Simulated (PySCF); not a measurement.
Gas-phase reaction: 2 In(CH₃)₃ → 2 InCH₃ + 6 H + C₄H₆ (butadiene)

Computed with PySCF and rigid-rotor harmonic-oscillator thermochemistry at 1 bar. † marks an energy on the PBE0/def2-TZVP geometry and frequencies; other levels use their own. Open shells (unrestricted): H (multiplicity 2); the rest are closed-shell singlets. B3LYP is the form with VWN-RPA correlation. In: scalar-relativistic def2 core potential, no spin-orbit coupling. Methyl groups turn as free rotors in In(CH₃)₃. InCH₃: computed as isolated molecules; such fragments, hydroxides, amides, oligomers or adducts are transient or little studied in the gas. The harmonic model lacks anharmonicity and excited electronic states, which grow with temperature; levels with a mode under 35 cm⁻¹ are left out. Internal rotation in C₄H₆ (butadiene) is treated as a harmonic vibration of one conformer, which makes the entropy rough. Soft modes under 120 cm⁻¹ make the harmonic entropy rough for In(CH₃)₃.

ΔH° and ΔS° at 298 K: B3LYP/def2-TZVP† 1518 kJ, 742 J/K; PBE/def2-SVP 1472 kJ, 739 J/K; PBE0/def2-SVP† 1512 kJ, 742 J/K.

With the heat capacities included, give log10 K (1 bar) at 600, 800, 1000, 1200, 1400 K from B3LYP/def2-TZVP†, PBE/def2-SVP, PBE0/def2-SVP†.


```csv
T (K),B3LYP/def2-TZVP†,PBE/def2-SVP,PBE0/def2-SVP†
600,-92.7,-88.9,-92.2
800,-59.2,-56.4,-58.8
1000,-39.0,-36.8,-38.6
1200,-25.4,-23.6,-25.2
1400,-15.7,-14.2,-15.5
```
